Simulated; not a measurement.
## Unnamed-code run on Sr₂ZnWO₆ (P1, 10 atoms in the cell): self-consistent single point

Level of theory: PBEsol, default PAW files made with PBE (plane waves; the unnamed code).

Input:

Input for the unnamed code:
```yaml
# Sr2ZnWO6
crystal:
  lattice:
    - [-2.831170, 2.831170, 4.080835]
    - [2.831170, -2.831170, 4.080835]
    - [2.831170, 2.831170, -4.080835]
  atoms:
    - { symbol: Sr, position: [0.245406, 0.749375, 0.500025] }
    - { symbol: Sr, position: [0.746457, 0.243368, 0.495832] }
    - { symbol: Zn, position: [0.511951, 0.498493, 0.001661] }
    - { symbol: W, position: [-0.003875, 0.001067, -0.007700] }
    - { symbol: O, position: [0.805347, 0.719751, 0.518448] }
    - { symbol: O, position: [0.196943, 0.289780, 0.484649] }
    - { symbol: O, position: [0.716511, 0.197243, 0.909032] }
    - { symbol: O, position: [0.286083, 0.804581, 0.095695] }
    - { symbol: O, position: [0.240677, 0.239694, 0.003467] }
    - { symbol: O, position: [0.754501, 0.756648, -0.001109] }
kpoints:
  mp_grid:
    grid: [4, 4, 4]
    shift: [0.5, 0.5, 0.5]
hamiltonian:
  xc: pbesol
  pseudopotentials:
    kind: paw
scf:
  occupations:
    method: fixed
output:
  forces: true
  eigenvalues: true
  stress: true
```

Output, abridged:

```
WARN basis.ecutwfc = 420 eV, the default
WARN dft: RAYON_NUM_THREADS=1 ignored (pool sized by the plan → 1); use --threads N
Pseudopotentials: kind: paw
Pseudopotential: Sr, paw, valence charge 10
Pseudopotential: Zn, paw, valence charge 12
Pseudopotential: W, paw, valence charge 14
Pseudopotential: O, paw, valence charge 6
Crystal: 10 atoms, lattice volume = 130.840 Å³
Basis set: ecut = 420 eV, 2629 PW (Γ), exchange–correlation on 80×80×80 points (8 copies of the dense FFT grid, shifted against one another)
Bands: 51, of which v1, the nominal top of the filled ones, is band 41 counted from 1 (40 counted from 0)
Symmetry: 1 space group operations
Space group: P1 (ITA 1), of the structure as read, at distance tolerance 5.1e-5 Å
k-points: 32 of 64 (time reversal used)
PAW frozen core: Sr, regenerated for the run's functional, and the local potential with it
PAW frozen core: Zn, regenerated for the run's functional, and the local potential with it
PAW frozen core: W, regenerated for the run's functional, and the local potential with it
PAW frozen core: O, regenerated for the run's functional, and the local potential with it
Initial density: superposition of atomic densities (neutral atoms: chi_scale 0, normalization atom), corrected by the library's trained network
Initial wavefunctions: pseudopotential atomic-orbital guess
Eigensolver: davidson
Functional: x = pbesol(κ = 0.804, μ = 0.12345679012345678), c = pbesol(β = 0.046)
SCF iter   1: F=—  HF=-23896.701335 eV  |F-HF|=—  |Δ(HF+E_count)|=         —  Δρ=1.64e-2  dr2=3.03e-1  ethr=1.77e-3  ⟨swp⟩=5.2  Hψ=6550  notcnv=0  defer=227
all-band conjugate gradients solve this SCF's bands
preconditioner: auto → Resta (q_TF=auto, 2.524 Å⁻¹)
SCF iter   2: F=—  HF=-23896.637277 eV  |F-HF|=—  |Δ(HF+E_count)|=   6.41e-2  Δρ=4.70e-3  dr2=3.89e-2  ethr=3.69e-4  ⟨swp⟩=2.3  Hψ=2920  notcnv=0  defer=237
SCF iter   3: F=—  HF=-23896.630905 eV  |F-HF|=—  |Δ(HF+E_count)|=   6.37e-3  Δρ=1.54e-3  dr2=3.69e-3  ethr=4.74e-5  ⟨swp⟩=2.3  Hψ=2314  notcnv=0  defer=255
SCF iter   4: F=—  HF=-23896.630415 eV  |F-HF|=—  |Δ(HF+E_count)|=   4.91e-4  Δρ=4.66e-4  dr2=2.26e-4  ethr=4.50e-6  ⟨swp⟩=2.1  Hψ=2230  notcnv=0  defer=256
SCF iter   5: F=—  HF=-23896.630486 eV  |F-HF|=—  |Δ(HF+E_count)|=   7.10e-5  Δρ=3.97e-4  dr2=1.89e-4  ethr=2.75e-7  ⟨swp⟩=2.0  Hψ=2608  notcnv=0  defer=251
SCF iter   6: F=—  HF=-23896.630446 eV  |F-HF|=—  |Δ(HF+E_count)|=   3.98e-5  Δρ=6.32e-5  dr2=6.27e-6  ethr=2.30e-7  ⟨swp⟩=2.0  Hψ=2309  notcnv=0  defer=211
SCF iter   7: F=—  HF=-23896.630445 eV  |F-HF|=—  |Δ(HF+E_count)|=   1.27e-6  Δρ=3.64e-5  dr2=2.65e-6  ethr=7.64e-9  ⟨swp⟩=2.0  Hψ=2752  notcnv=0  defer=189
SCF iter   8: F=—  HF=-23896.630444 eV  |F-HF|=—  |Δ(HF+E_count)|=   5.20e-7  Δρ=1.54e-5  dr2=3.15e-7  ethr=3.23e-9  ⟨swp⟩=2.0  Hψ=2207  notcnv=0  defer=189
SCF iter   9: F=-23896.630444 eV  HF=-23896.630444 eV  |F-HF|=6.06e-9  |Δ(HF+E_count)|=   5.97e-8  Δρ=4.03e-6  dr2=1.66e-8  ethr=1.22e-10  ⟨swp⟩=17.8  Hψ=10017  notcnv=0
SCF 1 converged in 9 iterations: F = -23896.630444 eV  dr2 = 1.66e-8
SCF converged after 9 iterations
Free energy (F): -23896.630444 eV
Harris-Foulkes:  -23896.630444 eV  (|F-HF|=6.06e-9)
Internal energy: -23896.630444 eV  (E = F + TS)
E sigma→0 (E₀):  -23896.630444 eV
Fermi energy:    8.776166 eV
--- Per-component energies (eV) ---
  E_band       = -288.550042
  E_kinetic    = 2109.682581
  E_local      = -5841.038234  (includes V_loc(G=0)·N_el)
  E_nonlocal   = 1317.494031
  E_hartree    = 2062.741897
  E_xc         = -1179.167107
  E_vxc        = -1172.427261  (∫ρ·V_xc dr)
  E_paw        = -16433.276484  (= ΣΔE_a)
  E_vpaw       = -827.760086  (= ΣTr[D̂ρ^β])
  E_aug_tail   = 0.013946  (compensation charges beyond the density's cutoff)
  E_ewald      = -5934.580644
  E_core_change = 1.499569  (= ΣΔE_core)
  E_smearing   = -0.000000  (= −TS)
  E_closure    = -0.000000  (closes the sum)
  Σ components = -23896.630444   (vs F -23896.630444, Δ=0.00e0)
--- Forces (eV/Å), atoms counted from 1 ---
  atom   1  Sr    -0.12505067     0.02349979     0.13635430
  atom   2  Sr     0.01282405    -0.04213566     0.12180570
  atom   3  Zn     0.20277316    -0.55117847    -0.10673989
  atom   4  W      0.17048827     1.37685569    -0.57513805
  atom   5  O      0.59218849     0.56628480    -0.14544962
  atom   6  O     -0.95274442    -0.82655644    -0.14117725
  atom   7  O     -0.45381694     0.60738943    -0.15985196
  atom   8  O      0.63362542    -1.08251758     0.01486517
  atom   9  O     -0.10317708     0.00873300    -0.61271359
  atom  10  O      0.02288547    -0.08037140     1.46805697
  max |Σ_I F_I| component: 1.18e-5 eV/Å
--- Stress (GPa, compression-positive) ---
       -9.505002      -0.181645      -0.265742
       -0.181645     -10.100420       0.229538
       -0.265742       0.229538     -10.086265
  P = ⅓ Tr σ = -9.8972 GPa (-98.972 kbar)
  The stress holds the Pulay correction. Without it, at fixed plane waves, as pw.x and ABINIT print it: P = -10.5233 GPa
--- Band table (eV; the first three rows and the last of 32) ---
  k-point 0: bands = ["-65.7489", "-29.9619", "-29.9408", "-29.9359", "-23.7785", "-23.7354", "-8.6204", "-8.0690", "-7.8380", "-7.5576", "-7.2926", "-7.2081", "-5.8894", "-5.7778", "-5.6842", "-5.6328", "-5.5459", "-5.3901", "3.2176", "3.5849", [...]
  k-point 1: bands = ["-65.7489", "-29.9619", "-29.9409", "-29.9361", "-23.7745", "-23.7376", "-8.6610", "-8.1881", "-7.8327", "-7.6520", "-7.3760", "-7.2426", "-5.7572", "-5.7181", "-5.6472", "-5.5043", "-5.4149", "-5.2436", "2.9340", "3.4621", [...]
  k-point 2: bands = ["-65.7489", "-29.9619", "-29.9407", "-29.9360", "-23.7784", "-23.7354", "-8.6284", "-8.0543", "-7.8340", "-7.5910", "-7.3036", "-7.1701", "-5.8838", "-5.7867", "-5.6888", "-5.6341", "-5.5487", "-5.3789", "3.2167", "3.5869", [...]
  k-point 31: bands = ["-65.7489", "-29.9619", "-29.9408", "-29.9359", "-23.7785", "-23.7354", "-8.6210", "-8.0758", "-7.8573", "-7.5034", "-7.3490", "-7.1754", "-5.8929", "-5.7727", "-5.6971", "-5.6308", "-5.5392", "-5.3886", "3.2184", "3.5880", [...]
```

The run converged in 9 iterations.

The starting cell comes from a database of computed structures (which also holds hypothetical and non-ambient phases and stackings), without a prior relaxation at this level. Its atoms were displaced at random from the sites of space group no. 87. Spin-orbit coupling is off. With a pressure of about -10 GPa the cell is away from its equilibrium volume at this level. Forces in this geometry exceed 1 eV/Å. The unnamed code's pressure includes its estimate of the finite-basis (Pulay) stress. Without the estimate this run gives -10.52 GPa. The shifted mesh does not hold Γ, so a gap read on it misses any band edge there.
